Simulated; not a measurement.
Input and output of a self-consistent single point for CuGaSe2 (C2, 8 atoms in the cell) (unnamed code).

Computed with PBE (plane waves, PAW; the unnamed code).

```
CuGaSe2
1.0
   -2.79097     2.79097     5.48245
    2.79097    -2.79097     5.48245
    2.79097     2.79097    -5.48245
Ga Cu Se
2 2 4
Direct
  0.50456   0.50456   0.00000
  0.25000   0.75000   0.50000
  0.00000   0.00000   0.00000
  0.75000   0.25000   0.50000
  0.87500   0.87500   0.50000
  0.12500   0.62500   0.00000
  0.37500   0.37500   0.50000
  0.62500   0.12500   0.00000
```

Reference input (self-consistent single point, DFT, PBE, plane waves, default PAW files): basis.ecutwfc = 30.9 Ry; kpoints.mp_grid.grid = 3 3 3; hamiltonian.xc = pbe; hamiltonian.pseudopotentials = {kind: paw} (the program's default PAW files); scf.occupations.method = fermi_dirac; scf.occupations.width = 0.0007 Ry. This run's input differs from it in these lines:

Input for the unnamed code:
```diff
@@ -17,3 +17,3 @@
 kpoints:
-  mp_grid: { grid: [3, 3, 3] }
+  mp_grid: { grid: [6, 6, 6] }
 hamiltonian:
```

Output (repeated stretches shortened):

```
SCF iter   1: F=—  HF=-42696.360113 eV  |F-HF|=—  |Δ(HF+E_count)|=         —  Δρ=7.14e-4  dr2=1.01e-3  ethr=1.77e-3  ⟨swp⟩=6.0  Hψ=18518  notcnv=0
all-band conjugate gradients solve this SCF's bands
preconditioner: auto → Resta (q_TF=auto, 2.600 Å⁻¹)
SCF iter   2: F=—  HF=-42696.360905 eV  |F-HF|=—  |Δ(HF+E_count)|=   7.92e-4  Δρ=4.50e-4  dr2=2.68e-4  ethr=7.92e-7  ⟨swp⟩=3.0  Hψ=11540  notcnv=0  defer=501
   [... lines left out ...]
SCF iter   4: F=—  HF=-42696.360947 eV  |F-HF|=—  |Δ(HF+E_count)|=   1.49e-5  Δρ=1.37e-4  dr2=2.10e-5  ethr=1.86e-7  ⟨swp⟩=2.0  Hψ=8997  notcnv=0  defer=501
SCF iter   5: F=—  HF=-42696.360890 eV  |F-HF|=—  |Δ(HF+E_count)|=   5.74e-5  Δρ=4.20e-5  dr2=2.44e-6  ethr=1.64e-8  ⟨swp⟩=2.0  Hψ=7174  notcnv=0  defer=501
SCF iter   6: F=—  HF=-42696.360893 eV  |F-HF|=—  |Δ(HF+E_count)|=   2.50e-6  Δρ=1.54e-5  dr2=4.58e-7  ethr=1.91e-9  ⟨swp⟩=2.0  Hψ=6494  notcnv=0  defer=501
SCF iter   7: F=-42696.360893 eV  HF=-42696.360893 eV  |F-HF|=1.97e-8  |Δ(HF+E_count)|=   6.34e-7  Δρ=5.86e-6  dr2=6.88e-8  ethr=7.81e-11  ⟨swp⟩=8.6  Hψ=24699  notcnv=0
SCF 1 converged in 7 iterations: F = -42696.360893 eV  dr2 = 6.88e-8
Free energy (F): -42696.360893 eV
Internal energy: -42696.360893 eV  (E = F + TS)
E sigma→0 (E₀):  -42696.360893 eV
Fermi energy:    9.261173 eV
--- Forces (eV/Å), atoms counted from 1 ---
  atom   1  Ga    -0.00000000     0.00000000    -0.49152203
  atom   2  Ga     0.00000000     0.00000000     0.09642706
  atom   3  Cu    -0.00000000     0.00000000    -0.04483587
  atom   4  Cu     0.00000000     0.00000000     0.02858716
  atom   5  Se     0.51582788     0.11389691     0.10588764
  atom   6  Se    -0.10013100    -0.28800205     0.09978586
  atom   7  Se    -0.51582788    -0.11389691     0.10588764
  atom   8  Se     0.10013100     0.28800205     0.09978586
--- Stress (GPa, compression-positive) ---
        4.250116       0.451197       0.000000
        0.451197       4.258516       0.000000
        0.000000       0.000000       4.351359
  P = ⅓ Tr σ = 4.2867 GPa (42.867 kbar)
  The stress holds the Pulay correction. Without it, at fixed plane waves, as pw.x and ABINIT print it: P = 4.2459 GPa
```

The run converged in 7 iterations. Against the reference run the free energy falls by 5.3 meV/atom, the pressure moves little (4.25 to 4.29 GPa), the largest force goes from 0.517 to 0.539 eV/Å and the gap on the mesh moves little (0.306 to 0.312 eV).

The starting cell has typed, rounded lattice constants, without a prior relaxation at this level. Its lattice was rescaled by up to half a per cent. One atom was moved a little off its site on purpose. With a pressure of about 4 GPa the cell is away from its equilibrium volume at this level. The unnamed code's pressure includes its estimate of the finite-basis (Pulay) stress.

Cost on one core of a shared machine: roughly 40 s.
